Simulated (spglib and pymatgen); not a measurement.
The cell below is in an arbitrary setting: basis, origin, orientation and order of atoms are not standard.

```yaml
crystal:
  lattice:
    - [4.36454, 2.74608, -28.00958]
    - [2.69122, -1.64510, 0.43911]
    - [-4.32540, -5.89355, 27.52606]
  atoms:
    - { symbol: Mo, position: [0.06489, 0.58350, 0.08968] }
    - { symbol: S, position: [0.06489, 0.40720, 0.26598] }
    - { symbol: S, position: [0.39822, 0.86204, 0.47781] }
    - { symbol: S, position: [0.39822, 0.97154, 0.36831] }
    - { symbol: S, position: [0.39822, 0.39994, 0.93991] }
    - { symbol: S, position: [0.39822, 0.51004, 0.82981] }
    - { symbol: S, position: [0.06489, 0.29700, 0.37618] }
    - { symbol: W, position: [0.39822, 0.68544, 0.65441] }
    - { symbol: W, position: [0.06489, 0.12170, 0.55148] }
```

**Question.** Reduce this cell to its standard setting and name the space group.

**Answer.** Trigonal, point group 3m, Pearson symbol hP9; the primitive cell holds 9 atoms. Sites, in one of the equivalent choices of origin:

Space group P3m1 (No. 156); a = 3.1846 Å, b = 3.1846 Å, c = 28.3017 Å, α = 90.00°, β = 90.00°, γ = 120.00°

| atom | site | symmetry | x | y | z |
|---|---|---|---|---|---|
| Mo | 1a | 3m. | 0.0000 | 0.0000 | 0.1159 |
| W | 1a | 3m. | 0.0000 | 0.0000 | 0.5777 |
| W | 1b | 3m. | 0.3333 | 0.6667 | 0.3473 |
| S | 1a | 3m. | 0.0000 | 0.0000 | 0.4024 |
| S | 1b | 3m. | 0.3333 | 0.6667 | 0.0612 |
| S | 1b | 3m. | 0.3333 | 0.6667 | 0.5227 |
| S | 1b | 3m. | 0.3333 | 0.6667 | 0.1707 |
| S | 1b | 3m. | 0.3333 | 0.6667 | 0.6328 |
| S | 1a | 3m. | 0.0000 | 0.0000 | 0.2922 |

The structure is the DFT-relaxed one (GGA, GGA+U or r2SCAN) of Materials Project entry mp-1026034. Worked out with spglib and pymatgen to 0.01 Å.
